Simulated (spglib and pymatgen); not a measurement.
**Lu in R-3m**

Space group R-3m, hexagonal axes (No. 166); a = b = 3.4815 Å, c = 25.4554 Å, α = β = 90.00°, γ = 120.00°

```json
[
 {"atom": "Lu", "site": "3a", "symmetry": "-3m", "x": "0.0000", "y": "0.0000", "z": "0.0000"},
 {"atom": "Lu", "site": "6c", "symmetry": "3m", "x": "0.0000", "y": "0.0000", "z": "0.2217"}
]
```

The cell is strained by -2 % along [001]; perpendicular directions and fractional coordinates are kept.

### Question
Give the symmetry of the changed crystal and its independent sites.

### Answer
Trigonal, point group -3m (order 12, from 12), Pearson symbol hR3. Geometry alone; nothing is said of energy. Sites in one of the equivalent settings:

Space group R-3m, hexagonal axes (No. 166); a = 3.4815 Å, b = 3.4815 Å, c = 24.9463 Å, α = 90.00°, β = 90.00°, γ = 120.00°

```tsv
atom	site	symmetry	x	y	z
Lu	3a	-3m	0.0000	0.0000	0.0000
Lu	6c	3m	0.0000	0.0000	0.2217
```

Structure: Materials Project mp-973571, relaxed with DFT. Worked out with spglib and pymatgen to 0.01 Å.
